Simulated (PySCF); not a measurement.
Gas-phase reaction: CH3CN → N + C2H3 (vinyl)

Energies from PySCF, thermal terms from the rigid-rotor harmonic-oscillator model, ideal gas at 1 bar. 'Table' is the NASA 1993 thermochemical table (part measured, part estimated). † marks an energy on the PBE0/def2-TZVP geometry and frequencies; other levels use their own. Open shells (unrestricted): N (multiplicity 4), C2H3 (vinyl) (multiplicity 2); the rest are closed-shell singlets. For this reaction the table lies outside the span of B3LYP, M06-2X, PBE0, r2SCAN, ωB97M-V, ωB97X-V in their largest bases here; which side is off was not settled. The table's entry may be an old estimate for CH3CN, C2H3 (vinyl) (not checked at source).

ωB97M-V/def2-TZVP† gives ΔH°(298 K) = 701.9 kJ.

**Question.** What does PBE/def2-SVP give, and where does the table lie?

**Answer.** PBE/def2-SVP: 732.8 kJ. Table: 708.0 kJ.
